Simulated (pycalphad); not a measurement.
All values are pycalphad results on the COST 507 light-alloy database (1999) (1 atm), not direct measurements. No gas phase is included, though pure Zn would boil below 1450 K. The database dates from 1999; later assessments differ in places, in temperatures and in the compounds included. Diffusion is slow at the low end, where real alloys seldom reach equilibrium.

Cu-1.06Zn (at.%): equilibrium cooling sequence

| T (K) | phases above | phases below |
|---|---|---|
| 1354.2 | liquid | fcc + liquid |
| 1352.7 | fcc + liquid | fcc |

Changes were sought between steps of 25 K, so a narrower field can be missed.
